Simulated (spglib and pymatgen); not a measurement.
Space group P6/mmm (No. 191); a = b = 9.091 Å, c = 3.849 Å, α = β = 90.00°, γ = 120.00°

```csv
atom,site,symmetry,x,y,z
Nd,1a,6/mmm,0.0000,0.0000,0.0000
Nd,2d,-6m2,0.3333,0.6667,0.5000
Ga,6k,m2m,0.3123,0.3123,0.5000
Co,3f,mmm,0.0000,0.5000,0.0000
Co,6l,mm2,0.1824,0.3648,0.0000
```

### Question
List the spots of the zero-order Laue zone for the beam along [112].

### Answer
one of each Friedel pair, out to 0.72 1/Å (kinematic intensities, thin crystal, no double diffraction; above 0.5 % of the strongest):

| hkl | g (1/Å) | d (Å) | I (%) |
|---|---|---|---|
| 2 -2 0 | 0.254 | 3.937 | 1.1 |
| 1 1 -1 | 0.340 | 2.937 | 4.0 |
| 2 0 -1 | 0.363 | 2.752 | 28 |
| 0 2 -1 | 0.363 | 2.752 | 28 |
| 3 -3 0 | 0.381 | 2.624 | 82 |
| 3 -1 -1 | 0.425 | 2.354 | 29 |
| 1 -3 1 | 0.425 | 2.354 | 29 |
| 4 -4 0 | 0.508 | 1.968 | 4.9 |
| 4 -2 -1 | 0.511 | 1.957 | 60 |
| 2 -4 1 | 0.511 | 1.957 | 60 |
| 5 -3 -1 | 0.612 | 1.635 | 4.0 |
| 3 -5 1 | 0.612 | 1.635 | 4.0 |
| 5 -5 0 | 0.635 | 1.575 | 1.1 |
| 2 2 -2 | 0.681 | 1.469 | 50 |
| 6 -4 -1 | 0.721 | 1.388 | 7.1 |
| 4 -6 1 | 0.721 | 1.388 | 7.1 |

Coordinates from mp-1189391 of the Materials Project (computed, not measured). (spglib and pymatgen; tolerance 0.01 Å.)
